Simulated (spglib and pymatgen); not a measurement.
Space group Fd-3m, origin choice 1 (No. 227); a = 10.461 Å, b = 10.461 Å, c = 10.461 Å, α = 90.00°, β = 90.00°, γ = 90.00°

```json
[
 {"atom": "Tc", "site": "16d", "symmetry": ".-3m", "x": "0.6250", "y": "0.6250", "z": "0.6250"},
 {"atom": "Pb", "site": "16c", "symmetry": ".-3m", "x": "0.1250", "y": "0.1250", "z": "0.1250"},
 {"atom": "O", "site": "48f", "symmetry": "2.mm", "x": "0.0000", "y": "0.0000", "z": "0.3056"}
]
```

Question: What layers does a cut along (001) meet, and what is the surface unit cell?

Answer: Surface mesh 7.397 Å × 7.397 Å, angle 90.0°, area 54.71 Å². The stacking repeats (up to a lateral shift) every 5.230 Å. Layers (atoms within 0.1 Å grouped), per mesh:

| layer | height (Å) | atoms | formal charge | gap to next (Å) |
|---|---|---|---|---|
| 1 | 0.00 | O | -2 | 0.58 |
| 2 | 0.58 | O4 | -8 | 0.58 |
| 3 | 1.16 | O | -2 | 0.73 |
| 4 | 1.89 | Pb2 Tc2 | +12 | 0.73 |
| 5 | 2.62 | O | -2 | 0.58 |
| 6 | 3.20 | O4 | -8 | 0.58 |
| 7 | 3.78 | O | -2 | 0.73 |
| 8 | 4.50 | Pb2 Tc2 | +12 | 0.73 |

With formal charges Tc +4, Pb +2, O -2: every repeat unit of whole layers carries a dipole, Tasker type III (polar); the ideal cut needs charge compensation.

The structure is the DFT-relaxed one (GGA, GGA+U or r2SCAN) of Materials Project entry mp-687205. (spglib and pymatgen; tolerance 0.01 Å.)
